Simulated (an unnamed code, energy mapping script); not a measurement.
## Spin model of EuIO monolayer from collinear orders

Aim: the exchange couplings of EuIO monolayer from the energies of a few collinear orders, and the ordering temperature that they give.

Method: LDA with U = 4.8 eV on Eu f, ortho-atomic projectors, cold occupations, standard search for lower states, D3(BJ) dispersion; plane waves, U on orthogonalised atomic orbitals unless named otherwise, collinear spin, no spin–orbit coupling, in the unnamed code.

## (1) The starting structure

The cell holds 6 atoms: 2 Eu, 2 I and 2 O. Its edges and angles: a = 3.993 Å, b = 3.993 Å, c = 20.971 Å, α = 90.0°, β = 90.0°, γ = 90.0°. It derives from EuIO. one layer cut from the bulk crystal, unrelaxed, 15 A of vacuum. Vacuum lies along c.

A spin of about 6 μB marks Eu³⁺ (4f⁶), whose orbital moment cancels the spin once spin–orbit coupling acts (J = 0), so a spin-only order is wrong in kind for the real crystal.

A Hubbard U penalises fractional filling of the shell. It raises the cost of virtual hops to the neighbours, so couplings that rest on such hops usually weaken. Settings are also changed on purpose: cold occupations, standard search for lower states, D3(BJ) dispersion.

## (2) Order 1: parallel, cell A of 6 atoms

The parallel order is the zero of energy for this cell and mesh.

input.yaml

```yaml
crystal:
  lattice:
    - [3.993, 0.0, 0.0]
    - [0.0, 3.993, 0.0]
    - [0.0, 0.0, 20.9709]
  atoms:
    - { symbol: Eu, position: [0.0, 0.5, 0.552564], spin: 7.0 }
    - { symbol: Eu, position: [0.5, 0.0, 0.447436], spin: 7.0 }
    - { symbol: I, position: [0.0, 0.5, 0.357638] }
    - { symbol: I, position: [0.5, 0.0, 0.642362] }
    - { symbol: O, position: [0.0, 0.0, 0.5] }
    - { symbol: O, position: [0.5, 0.5, 0.5] }
magnetization:
  spin_polarized: true
kpoints:
  mp_grid: { grid: [7, 7, 1] }
hamiltonian:
  xc: lda
  hubbard:
    sites: [{ species: Eu, l: f, u_eff: 4.8 }]
    projectors: ortho-atomic
  dispersion: d3bj
scf:
  occupations: { method: cold, width: 0.05 }
  lower_state_search: standard
output:
  eigenvalues: true
```

Command:

```
> dft run input.yaml --threads 4 --pin off --max-ram 8192MiB --backend cpu --events-out ev --progress --plain --runs-dir out
```

Numbers of over 12 decimals in the logs are rounded to 6 here.

What it wrote:

```text
Warning: the engine holds no damping parameters fitted to this dispersion correction and functional, so the run takes those fitted to pbe (hamiltonian.dispersion, under Limitations)
Engine: dft, aarch64-unknown-linux-gnu
Pseudopotentials: kind: paw
Pseudopotential: Eu, paw, valence charge 17, recommended cutoff 420 eV (normal), Eu.paw
Pseudopotential: I, paw, valence charge 17, recommended cutoff 420 eV (normal), I.paw
Pseudopotential: O, paw, valence charge 6, recommended cutoff 420 eV (normal), O.paw
Functional definition: SPW92
  exchange = slater_x
  correlation = pw_c
Crystal: 6 atoms, lattice volume = 334.361 Å³
Basis set: ecut = 420 eV, 6575 PW (Γ)
Bands: 58, of which v1, the nominal top of the filled ones, is band 40 counted from 1 (39 counted from 0)
Symmetry: 16 space group operations
Space group: P4/nmm (ITA 129), of the structure as read, at distance tolerance 6.9e-5 Å
Magnetic group: BNS 129.411 (UNI 1071), of the structure as read, at distance tolerance 6.9e-5 Å
k-points: 10 of 49
Non-local potential: Eu, projectors of the file, l = 0: 3, l = 1: 2, l = 2: 2, l = 3: 3
Non-local potential: I, projectors of the file, l = 0: 2, l = 1: 2, l = 2: 2, l = 3: 2
Non-local potential: O, projectors of the file, l = 0: 2, l = 1: 2, l = 2: 1
PAW form: soft (Blöchl's): semilocal exchange-correlation on the pseudo side does not see the compensation charge
PAW frozen core: Eu, regenerated for the run's functional, and the local potential with it (the file was generated under x = pbe(κ = 0.804, μ = 0.219515), c = pbe(β = 0.066725))
PAW frozen core: I, regenerated for the run's functional, and the local potential with it (the file was generated under x = pbe(κ = 0.804, μ = 0.219515), c = pbe(β = 0.066725))
PAW frozen core: O, regenerated for the run's functional, and the local potential with it (the file was generated under x = pbe(κ = 0.804, μ = 0.219515), c = pbe(β = 0.066725))
PAW one-centre angular grid: Eu, 590 points (default); XC on 64 Gauss nodes
PAW one-centre angular grid: I, 590 points (default); XC on 64 Gauss nodes
PAW one-centre angular grid: O, 110 points (default); XC on 64 Gauss nodes
Initial density: superposition of atomic densities (neutral atoms: chi_scale 0, normalization atom)
Initial wavefunctions: pseudopotential atomic-orbital guess
Functional: x = slater, c = lda
SCF iter   1: F=—  HF=-32966.193470 eV  |F-HF|=—  |Δ(HF+E_count)|=         —  Δρ=3.92e-2 (↑3.92e-2 ↓3.87e-2)  dr2=3.55e1  dr2_m=8.14e-1  M=13.143 μB ∫|m|=13.701 μB  β_m=0.30  ethr=3.10e-3  ⟨swp⟩=7.2  Hψ=5182  notcnv=0  defer=23
preconditioner: auto → Resta (q_TF=auto, 2.150 Å⁻¹)  ε∞=2.2  [insulator: Δε(μ)=0.373 eV  Ē_g=13.676 eV  σ=0.050 eV  W_gap=1.00  n_scr=50 (ndim 8)  ℏωp=14.9 eV  f_vac=0.562  D(μ)=0.04/eV (n_scr^D=0)  ε∞_Penn≈2.2  vacuum switching on, ρ_ref=1.4e-2 e/Å³]
spin=Collinear: Resta preconditioning applied to the charge; magnetization (m = ρ↑ − ρ↓) channel mixes plain (no charge-response kernel on spin).
SCF iter   2: F=—  HF=-32961.010996 eV  |F-HF|=—  |Δ(HF+E_count)|=    5.18e0  Δρ=1.93e-2 (↑1.93e-2 ↓1.55e-2)  dr2=9.03e-1  dr2_m=6.66e-1  M=12.128 μB ∫|m|=13.856 μB  β_m=0.30  ethr=3.10e-3  ⟨swp⟩=4.6  Hψ=2876  notcnv=0  defer=1
preconditioner: auto → none  [metal: Δε(μ)=0.022 eV  Ē_g=13.583 eV  σ=0.050 eV  W_gap=0.30  n_scr=50 (ndim 8)  ℏωp=15.2 eV  f_vac=0.562  D(μ)=8.98/eV (n_scr^D=58)]
SCF iter   3: F=—  HF=-32960.892634 eV  |F-HF|=—  |Δ(HF+E_count)|=   1.18e-1  Δρ=1.12e-2 (↑1.12e-2 ↓1.07e-2)  dr2=5.44e-1  dr2_m=2.62e-1  M=12.297 μB ∫|m|=13.974 μB  β_m=0.48  ethr=1.13e-3  ⟨swp⟩=4.7  Hψ=2178  notcnv=0
SCF iter   4: F=—  HF=-32961.520298 eV  |F-HF|=—  |Δ(HF+E_count)|=   6.28e-1  Δρ=1.25e-2 (↑1.25e-2 ↓4.39e-3)  dr2=2.28e0  dr2_m=1.78e-1  M=12.000 μB ∫|m|=14.204 μB  β_m=0.40  ethr=6.80e-4  ⟨swp⟩=8.6  Hψ=3824  notcnv=0  defer=5
SCF iter   5: F=—  HF=-32961.126295 eV  |F-HF|=—  |Δ(HF+E_count)|=   3.94e-1  Δρ=3.37e-3 (↑2.30e-3 ↓3.37e-3)  dr2=1.08e-1  dr2_m=1.19e-2  M=12.171 μB ∫|m|=14.348 μB  β_m=0.45  ethr=6.80e-4  ⟨swp⟩=8.0  Hψ=3395  notcnv=0  defer=9
SCF iter   6: F=—  HF=-32961.228967 eV  |F-HF|=—  |Δ(HF+E_count)|=   1.03e-1  Δρ=5.02e-3 (↑5.02e-3 ↓1.41e-3)  dr2=2.87e-1  dr2_m=2.57e-2  M=11.974 μB ∫|m|=14.407 μB  β_m=0.48  ethr=1.36e-4  ⟨swp⟩=5.5  Hψ=2625  notcnv=0  defer=8  recentre
SCF iter   7: F=—  HF=-32961.187589 eV  |F-HF|=—  |Δ(HF+E_count)|=   4.14e-2  Δρ=2.79e-3 (↑2.79e-3 ↓1.22e-3)  dr2=1.35e-1  dr2_m=2.67e-3  M=12.093 μB ∫|m|=14.434 μB  β_m=0.42  ethr=1.36e-4  ⟨swp⟩=6.2  Hψ=2651  notcnv=0  defer=4
SCF iter   8: F=—  HF=-32961.174770 eV  |F-HF|=—  |Δ(HF+E_count)|=   1.28e-2  Δρ=1.02e-3 (↑1.02e-3 ↓3.62e-4)  dr2=1.01e-2  dr2_m=1.01e-3  M=12.006 μB ∫|m|=14.512 μB  β_m=0.71  ethr=1.36e-4  ⟨swp⟩=2.5  Hψ=1555  notcnv=0
SCF iter   9: F=—  HF=-32961.202266 eV  |F-HF|=—  |Δ(HF+E_count)|=   2.75e-2  Δρ=1.79e-3 (↑1.79e-3 ↓1.77e-4)  dr2=1.06e-2  dr2_m=2.54e-3  M=11.975 μB ∫|m|=14.476 μB  β_m=0.71  ethr=1.27e-5  ⟨swp⟩=4.3  Hψ=2410  notcnv=0  defer=2
SCF iter  10: F=—  HF=-32961.206376 eV  |F-HF|=—  |Δ(HF+E_count)|=   4.11e-3  Δρ=1.20e-3 (↑1.20e-3 ↓7.22e-5)  dr2=7.66e-3  dr2_m=1.14e-3  M=11.973 μB ∫|m|=14.461 μB  β_m=0.85  ethr=1.27e-5  ⟨swp⟩=3.6  Hψ=1843  notcnv=0
[...]
Symmetry: 8 space group operations
[...]
preconditioner: auto → none  [metal: Δε(μ)=0.004 eV  Ē_g=12.952 eV  σ=0.050 eV  W_gap=0.06  n_scr=50 (ndim 8)  ℏωp=15.2 eV  f_vac=0.562  D(μ)=37.80/eV (n_scr^D=510)]
[...]
spin-set hold released at iteration 7 (site moments contracting): the magnetisation degrees of freedom join the quasi-Newton model from the next iteration; the mixer history was flushed
[...]
SCF 2 converged in 51 iterations: F = -32962.241682 eV  dr2 = 5.06e-11
an SCF from antiferromagnetic starting moments (5.93, -5.93, 0.00, 0.00, 0.00, 0.00 Bohr magnetons, atom by atom) closed no lower than the state that the run had reached (+8.43 meV in free energy), which stands; the SCF set out from the atoms and, under a Hubbard term, can stand on another filling of the shells than the run's state, so that by this SCF it is not known whether that order lies lower
Symmetry: 4 space group operations
k-points: 13 of 49
Initial density: read from a saved state, or passed on in memory by an earlier SCF of this step, an earlier step, the calling program or the single point that the run made first
Starting moments: Σ|m| = 11.86 μB on 2 of 6 sites; this step starts from the density that it was given
[...]
preconditioner: auto → none  [metal: Δε(μ)=0.032 eV  Ē_g=12.891 eV  σ=0.050 eV  W_gap=0.42  n_scr=50 (ndim 8)  ℏωp=15.2 eV  f_vac=0.568  D(μ)=6.15/eV (n_scr^D=40)]
[...]
SCF iter  43: F=-32962.241692 eV  HF=-32962.241695 eV  |F-HF|=2.74e-6  |Δ(HF+E_count)|=   1.29e-6  S|Δr|=    0.00e0  Δρ=1.87e-5 (↑1.60e-5 ↓1.87e-5)  dr2=3.01e-6  dr2_m=4.60e-7  M=0.000 μB ∫|m|=12.476 μB  β_m=1.00  ethr=1.00e-12  ⟨swp⟩=5.2  Hψ=3794  notcnv=0  κ⁻¹=1.1e-5(r=8)
iter 44 met the thresholds in force, and the SCF goes on: an eigenvalue changes by 44.27 meV, over its tolerance of 1.00 meV (output.eigenvalues, Limitations)
SCF iter  44: F=-32962.241704 eV  HF=-32962.241704 eV  |F-HF|=5.56e-8  |Δ(HF+E_count)|=   9.56e-6  S|Δr|=    0.00e0  Δρ=3.82e-6 (↑1.83e-6 ↓3.82e-6)  dr2=9.77e-8  dr2_m=1.33e-8  M=-0.000 μB ∫|m|=12.478 μB  β_m=1.00  ethr=1.00e-12  ⟨swp⟩=3.7  Hψ=8091  notcnv=0  κ⁻¹=8.4e-6(r=8)
iter 45 met the thresholds in force, and the SCF goes on: an eigenvalue changes by 35.35 meV, over its tolerance of 1.00 meV (output.eigenvalues, Limitations)
SCF iter  45: F=-32962.241701 eV  HF=-32962.241702 eV  |F-HF|=4.94e-8  |Δ(HF+E_count)|=   2.62e-6  S|Δr|=    0.00e0  Δρ=3.68e-6 (↑2.22e-6 ↓3.68e-6)  dr2=8.93e-8  dr2_m=1.34e-8  M=0.000 μB ∫|m|=12.478 μB  β_m=1.00  ethr=1.00e-12  ⟨swp⟩=3.3  Hψ=6717  notcnv=0  κ⁻¹=7.5e-6(r=8)
iter 46 met the thresholds in force, and the SCF goes on: an eigenvalue changes by 26.37 meV, over its tolerance of 1.00 meV (output.eigenvalues, Limitations)
SCF iter  46: F=-32962.241700 eV  HF=-32962.241700 eV  |F-HF|=2.12e-8  |Δ(HF+E_count)|=   1.73e-6  S|Δr|=    0.00e0  Δρ=3.45e-6 (↑5.47e-7 ↓3.45e-6)  dr2=5.57e-8  dr2_m=8.67e-9  M=-0.000 μB ∫|m|=12.477 μB  ethr=1.00e-12  ⟨swp⟩=3.2  Hψ=6664  notcnv=0
Mixer restart at iter 46: flushing history
iter 47 has the input of iteration 29 again, and its energy change is against the last iteration that had it
SCF iter  47: F=-32962.241707 eV  HF=-32962.241707 eV  |F-HF|=3.09e-8  |Δ(HF+E_count)|=    0.00e0  S|Δr|=    0.00e0  Δρ=4.58e-7 (↑3.45e-7 ↓4.58e-7)  dr2=2.14e-9  dr2_m=1.31e-10  M=0.000 μB ∫|m|=12.478 μB  ethr=2.63e-12  ⟨swp⟩=4.5  Hψ=7398  notcnv=0
SCF 3 converged in 47 iterations: F = -32962.241707 eV  dr2 = 2.14e-9
a second SCF for antiferromagnetic moments (5.93, -5.93, 0.00, 0.00, 0.00, 0.00 Bohr magnetons, atom by atom), from the run's density with moments reversed, closed no lower than the state that the run had reached (+8.41 meV in free energy), which stands
this state was not tested for a lower state beside it, because cold or Methfessel-Paxton smearing, or corrected tetrahedra, fill the levels in a way that the test cannot read (fill_not_monotonic; see scf.lower_state_search)
SCF converged after 72 iterations (25 of them in the search for the orbital order of the open f shells)
an eigenvalue changed by more than its tolerance at an iteration that met the thresholds in force, so the SCF went on 2 times: no check was due since the SCF turned to another fixed point
Magnetization: 11.9824 μB (45.9912 up, 34.0088 down)
Absolute magnetization: 12.6484 μB (∫|ρ↑−ρ↓|, with the PAW one-centre terms)
Spin contamination: 0.2036 ħ² per cell (⟨S²⟩ above its minimum at these occupations)
Per-site moments (μB) at R_I (Å): [(5.929218, 0.940745), (5.929218, 0.940745), (-0.074035, 1.399966), (-0.074035, 1.399966), (-0.080186, 0.940745), (-0.080186, 0.940745)]
Free energy (F): -32962.250113 eV
Harris-Foulkes:  -32962.250113 eV  (|F-HF|=2.72e-8)
Internal energy: -32962.249850 eV  (E = F + TS)
E sigma→0 (E₀):  -32962.250025 eV
Entropy (-TS):   -0.000263 eV (-0.044 meV/atom)
Fermi energy:    -0.064937 eV
--- Per-component energies (eV) ---
  E_band       = -1468.663654
  E_kinetic    = 1466.997073
  E_local      = -61339.931814  (includes V_loc(G=0)·N_el)
  E_nonlocal   = 805.868513
  E_hartree    = 29904.039005
  E_xc         = -770.949841
  E_vxc        = -874.143316  (∫ρ·V_xc dr)
  E_hubbard    = 0.976812  (on-site DFT+U / exact-exchange correction)
  E_vhub       = -27.880795  (the Hubbard potential's part of the band-sum identity)
  E_paw        = -21948.466573  (= ΣΔE_a)
  E_vpaw       = -1307.629557  (= ΣTr[D̂ρ^β])
  E_aug_tail   = 0.005246  (compensation charges beyond the density's cutoff)
  E_ewald      = 18916.547213
  E_disp       = -1.361533  (pairwise vdW)
  E_core_change = 4.026050  (= ΣΔE_core)
  E_smearing   = -0.000263  (= −TS)
  E_closure    = -0.000000  (closes the sum)
  Σ components = -32962.250113   (vs F -32962.250113, Δ=0.00e0)
--- Band table (eV; the first three rows and the last of 20) ---
  k-point 0 ↑: bands = [... 36 lower, -3.4294, -3.3959, -1.6673, -1.4951, -1.4951, -0.7322, -0.3584, -0.3584, ... 14 higher]
  k-point 1 ↑: bands = [... 36 lower, -3.3665, -3.3182, -1.8606, -1.6938, -1.1961, -1.0800, -0.8229, -0.6623, ... 14 higher]
  k-point 2 ↑: bands = [... 36 lower, -3.1938, -3.1004, -2.1487, -2.1449, -2.0005, -1.6624, -0.9096, -0.7481, ... 14 higher]
  k-point 9 ↓: bands = [... 36 lower, 4.2814, 4.2979, 4.7737, 4.7843, 4.8945, 4.9658, 5.0007, 5.0076, ... 14 higher]
Occupation matrices written to <dir>
```

Run time: 9.3 min. Hardware: 4 threads of Arm Neoverse N1, shared host; peak memory 1 GiB.

Spin moment in the sphere by atom:

```
atom  spin moment in the sphere (μB)
 Eu1                            5.93
 Eu2                            5.93
  I3                           -0.07
  I4                           -0.07
  O5                           -0.08
  O6                           -0.08
```

The run ends ferromagnetic.

## (3) Compensated +− start in cell A (6 atoms)

This order reverses 4 of the 4 neighbours at 3.58 Å, counted for an average magnetic atom.

Edit input.yaml of step 2 so:

```diff
@@ -7,3 +7,3 @@
     - { symbol: Eu, position: [0.0, 0.5, 0.552564], spin: 7.0 }
-    - { symbol: Eu, position: [0.5, 0.0, 0.447436], spin: 7.0 }
+    - { symbol: Eu, position: [0.5, 0.0, 0.447436], spin: -7.0 }
     - { symbol: I, position: [0.0, 0.5, 0.357638] }
```

What it wrote:

```text
[...]
Crystal: 6 atoms, lattice volume = 334.361 Å³
Basis set: ecut = 420 eV, 6575 PW (Γ)
Bands: 58, of which v1, the nominal top of the filled ones, is band 40 counted from 1 (39 counted from 0)
Symmetry: 8 space group operations
[...]
k-points: 10 of 49
[...]
Starting magnetic order: antiferromagnet; an inversion exchanges its spin sublattices: spin-degenerate at every k-point
[...]
SCF iter   1: F=—  HF=-32965.971902 eV  |F-HF|=—  |Δ(HF+E_count)|=         —  Δρ=4.04e-2 (↑4.04e-2 ↓3.90e-2)  dr2=3.72e1  dr2_m=8.62e-1  M=0.084 μB ∫|m|=13.775 μB  β_m=0.30  ethr=3.10e-3  ⟨swp⟩=6.8  Hψ=5386  notcnv=0  defer=29
[...]
SCF iter  35: F=—  HF=-32962.098910 eV  |F-HF|=—  |Δ(HF+E_count)|=   2.45e-3  Δρ=3.59e-5 (↑3.59e-5 ↓3.52e-5)  dr2=1.44e-5  dr2_m=1.28e-6  M=-0.000 μB ∫|m|=12.309 μB  β_m=0.47  ethr=8.31e-7  ⟨swp⟩=2.0  Hψ=2010  notcnv=0
Symmetry: 4 space group operations
k-points: 13 of 49
[...]
SCF iter   1: F=—  HF=-32962.247748 eV  |F-HF|=—  |Δ(HF+E_count)|=         —  Δρ=9.20e-3 (↑9.20e-3 ↓9.06e-3)  dr2=3.93e-1  dr2_m=1.35e-1  M=0.007 μB ∫|m|=12.660 μB  ethr=1.25e-6  ⟨swp⟩=9.9  Hψ=10161  notcnv=0  defer=159
[...]
SCF iter  57: F=-32962.241789 eV  HF=-32962.241789 eV  |F-HF|=7.28e-11  |Δ(HF+E_count)|=  1.46e-11  S|Δr|=    0.00e0  Δρ=3.14e-8 (↑1.56e-8 ↓3.14e-8)  dr2=7.24e-12  dr2_m=8.70e-13  M=0.001 μB ∫|m|=12.481 μB  ethr=1.00e-12  ⟨swp⟩=1.0  Hψ=2897  notcnv=0
SCF 1 converged in 57 iterations: F = -32962.241789 eV  dr2 = 7.24e-12
[...]
SCF converged after 92 iterations (35 of them in the search for the orbital order of the open f shells)
[...]
Magnetization: 0.0006 μB (40.0003 up, 39.9997 down)
Absolute magnetization: 12.4861 μB (∫|ρ↑−ρ↓|, with the PAW one-centre terms)
[...]
Per-site moments (μB) at R_I (Å): [(5.920583, 0.940745), (-5.920497, 0.940745), (0.051928, 1.399966), (-0.051540, 1.399966), (3.618690935166295e-5, 0.940745), (3.618690935146934e-5, 0.940745)]
Free energy (F): -32962.241789 eV
[...]
Internal energy: -32962.241099 eV  (E = F + TS)
E sigma→0 (E₀):  -32962.241559 eV
Entropy (-TS):   -0.000690 eV (-0.115 meV/atom)
Fermi energy:    -0.079823 eV
[...]
--- Band table (eV; the first three rows and the last of 26) ---
  k-point 0 ↑: bands = [... 36 lower, -0.3830, -0.3830, -0.1959, -0.1959, -0.1093, 3.6845, 3.6878, 4.1279, ... 14 higher]
  k-point 1 ↑: bands = [... 36 lower, -0.8368, -0.6945, -0.3692, -0.1669, -0.0556, 3.7923, 4.1044, 4.4048, ... 14 higher]
  k-point 2 ↑: bands = [... 36 lower, -0.9693, -0.7933, -0.3105, -0.1117, -0.0002, 3.9210, 4.4816, 4.6743, ... 14 higher]
  k-point 12 ↓: bands = [... 36 lower, -1.5888, -1.4634, -0.8277, -0.7482, 0.2174, 3.5334, 3.9503, 4.2271, ... 14 higher]
Occupation matrices written to <dir>
```

Elapsed: 6.5 min, on 4 threads; peak memory 0.98 GiB; 19 min of CPU time.

Spin moment in the sphere by atom:

```
atom  spin moment in the sphere (μB)
 Eu1                            5.92
 Eu2                           -5.92
  I3                            0.05
  I4                           -0.05
  O5                            0.00
  O6                            0.00
```

The run ends antiferromagnetic, 4.23 meV a magnetic atom above the parallel order of its cell.

(Part 1 of 2 ends here.)

[Logs and program files are shortened in this print: banners, set-up blocks, solver, clock and traceback lines can be left out without a mark of their own.]

[Logs are printed without paths, hosts, clocks, repeated set-up lines and the standing remarks that a program may print on its own settings, such as how far it seeks lower states.]

[Hosts, paths, dates, database ids (printed as entryN), source tags and the programs' standing remarks are cut or masked in the printed files.]

[Where a cell is said to come from a database of computed structures, the database is the Materials Project.]
